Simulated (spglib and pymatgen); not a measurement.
GeF2 in Pnma

Space group Pnma (No. 62); a = 8.2976 Å, b = 5.2570 Å, c = 4.3439 Å, α = β = γ = 90.00°

```
atom  site  symmetry       x       y       z
----  ----  --------  ------  ------  ------
Ge      4c       .m.  0.1133  0.2500  0.2568
F       4c       .m.  0.2213  0.7500  0.4795
F       4a        -1  0.0000  0.0000  0.0000
```

**Question.** Generate every atomic position in the conventional cell.

**Answer.** 12 atoms, in fractional coordinates:

```csv
atom,x,y,z
Ge,0.1133,0.2500,0.2568
Ge,0.3867,0.7500,0.7568
Ge,0.6133,0.2500,0.2432
Ge,0.8867,0.7500,0.7432
F,0.2213,0.7500,0.4795
F,0.2787,0.2500,0.9795
F,0.7213,0.7500,0.0205
F,0.7787,0.2500,0.5205
F,0.0000,0.0000,0.0000
F,0.0000,0.5000,0.0000
F,0.5000,0.0000,0.5000
F,0.5000,0.5000,0.5000
```

Coordinates from mp-1095292 of the Materials Project (computed, not measured). Worked out with spglib and pymatgen to 0.01 Å.
